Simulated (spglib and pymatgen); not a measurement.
K3Mg2Cl7: a form to analyse

```
K3Mg2Cl7
1.0
   -2.47591     2.47591    12.68156
    2.47591    -2.47591    12.68156
    2.47591     2.47591   -12.68156
K Mg Cl
3 2 7
Direct
  0.31799   0.31799   0.00000
  0.68201   0.68201   0.00000
  0.50000   0.50000   0.00000
  0.09933   0.09933   0.00000
  0.90067   0.90067   0.00000
  0.59579   0.09579   0.50000
  0.40421   0.90421   0.50000
  0.09579   0.59579   0.50000
  0.90421   0.40421   0.50000
  0.19637   0.19637   0.00000
  0.80363   0.80363   0.00000
  0.00000   0.00000   0.00000
```

Question: Give the reciprocal lattice vectors (with 2π) and the volume of the Brillouin zone.

Answer: rows in 1/Å:
```
0.0000  1.2689  0.2477
1.2689  0.0000  0.2477
1.2689  1.2689  0.0000
```

Zone volume 0.7977 Å⁻³.

Question: How many irreducible k-points remain of a Γ-centred 10×10×10 mesh, with time reversal?

Answer: 102 of 1000.

Question: Give a standard band path and its points in this reciprocal basis.

Answer: One answer among several that fit: the path of Hinuma et al. (seekpath, lattice type tI2): Γ–X, X–P, P–N, N–Γ, Γ–M, M–S, S_0–Γ, X–R, G–M.

```csv
point,k1,k2,k3
Γ,0.0000,0.0000,0.0000
X,0.0000,0.0000,0.5000
P,0.2500,0.2500,0.2500
N,0.0000,0.5000,0.0000
M,0.5000,0.5000,-0.5000
S,0.2595,0.7405,-0.2595
S_0,-0.2595,0.2595,0.2595
R,-0.0191,0.0191,0.5000
G,0.5000,0.5000,-0.0191
```

The structure is the DFT-relaxed one (GGA, GGA+U or r2SCAN) of Materials Project entry mp-1211609. (spglib and pymatgen; tolerance 0.01 Å.)
